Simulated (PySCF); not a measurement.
Gas-phase reaction: 3 AlCH3 + 3 CH4 + C3H6 (cyclic) → 3 Al(CH3)3

Energies from PySCF, thermal terms from the rigid-rotor harmonic-oscillator model, ideal gas at 1 bar. † marks an energy on the PBE0/def2-TZVP geometry and frequencies. MP2 freezes the core. All species are closed-shell singlets. Methyl groups turn as free rotors in Al(CH3)3. AlCH3: computed as isolated molecules; such fragments, hydroxides, amides, oligomers or adducts are transient or little studied in the gas. MP2 isn't extrapolated to the basis-set limit; its ΔH°(298 K) is -529.0 kJ in def2-SVP and -580.6 kJ in def2-TZVPP. The harmonic model lacks anharmonicity and excited electronic states, which grow with temperature; levels with a mode under 35 cm⁻¹ are left out.

ΔH° and ΔS° at 298 K: BLYP/def2-TZVP† -469 kJ, -471 J/K; M06-2X/def2-TZVP† -546 kJ, -471 J/K; MP2/def2-SVP† -529 kJ, -471 J/K.

Problem. With the heat capacities included, give log10 K (1 bar) at 600, 1000, 1400, 1600, 2500 K from BLYP/def2-TZVP†, M06-2X/def2-TZVP†, MP2/def2-SVP†.

Solution. 
```tsv
T (K)	BLYP/def2-TZVP†	M06-2X/def2-TZVP†	MP2/def2-SVP†
600	16.5	23.2	21.7
1000	0.7	4.8	3.9
1400	-5.8	-2.9	-3.6
1600	-7.8	-5.3	-5.8
2500	-12.6	-11.0	-11.3
```
